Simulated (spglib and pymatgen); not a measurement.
Space group P-1 (No. 2); a = 7.150 Å, b = 8.860 Å, c = 10.346 Å, α = 90.88°, β = 91.51°, γ = 104.33°

| atom | site | symmetry | x | y | z |
|---|---|---|---|---|---|
| Yb | 2i | 1 | 0.0070 | 0.2651 | 0.7596 |
| Yb | 2i | 1 | 0.4477 | 0.5207 | 0.1786 |
| Te | 2i | 1 | 0.2599 | 0.6058 | 0.5173 |
| Te | 2i | 1 | 0.2952 | 0.1410 | 0.0242 |
| Te | 2i | 1 | 0.1374 | 0.1926 | 0.3604 |
| Te | 2i | 1 | 0.4566 | 0.1144 | 0.6966 |
| Te | 2i | 1 | 0.8758 | 0.3611 | 0.0941 |
| O | 2i | 1 | 0.7649 | 0.4956 | 0.1889 |
| O | 2i | 1 | 0.0338 | 0.6486 | 0.4437 |
| O | 2i | 1 | 0.3174 | 0.7784 | 0.2190 |
| O | 2i | 1 | 0.3279 | 0.4856 | 0.3842 |
| O | 2i | 1 | 0.1266 | 0.5084 | 0.0955 |
| O | 2i | 1 | 0.3520 | 0.0137 | 0.8800 |
| O | 2i | 1 | 0.4726 | 0.3291 | 0.0008 |
| O | 2i | 1 | 0.3201 | 0.2283 | 0.2166 |
| O | 2i | 1 | 0.0601 | 0.1763 | 0.9704 |
| O | 2i | 1 | 0.5531 | 0.1887 | 0.5161 |
| O | 2i | 1 | 0.9394 | 0.2684 | 0.2727 |
| O | 2i | 1 | 0.3193 | 0.2652 | 0.7115 |
| O | 2i | 1 | 0.0435 | 0.9810 | 0.3270 |

Q: List the strongest reflections for Cu Kα radiation (λ = 1.54184 Å).

A: Simulated powder pattern, Cu Kα, λ = 1.54184 Å (kinematic, ideal powder, no thermal factors, no anomalous dispersion; the 30 strongest lines at most, above 1 %, up to 2θ = 90°):

```
2θ (°)  I/Imax (%)                hkl
------  ----------  -----------------
8.55           9.7              (001)
10.31           28              (010)
13.26           11           (0 -1 1)
26.88          100           (2 -1 1)
27.03           75              (120)
27.66           74           (-1 2 2)
27.67           81           (0 -1 3)
30.63           58           (-2 0 2)
31.85           36           (1 -3 1)
32.42           38              (113)
35.54          7.8           (-1 3 2)
36.85           10              (130)
41.67          6.9           (1 -4 1)
44.27           22              (311)
44.68           22           (-3 3 1)
44.87           15           (1 3 -3)
46.00           18           (2 -2 4)
46.11           20           (-1 1 5)
46.17           15              (042)
51.74           16  (-4 1 1)+(2 -1 5)
51.91           14  (3 2 -2)+(3 -3 3)
53.02           14           (-3 2 4)
53.11           13           (2 1 -5)
53.71          8.6           (3 -4 2)
54.09           10              (304)
54.24           13     (1 -4 4)+(233)
55.34           10              (106)
55.40           20     (4 -2 2)+(035)
57.15          7.1           (0 -2 6)
63.77          7.1           (-4 0 4)
```

Structure: Materials Project mp-683904, relaxed with DFT. By spglib and pymatgen, symprec 0.01 Å.
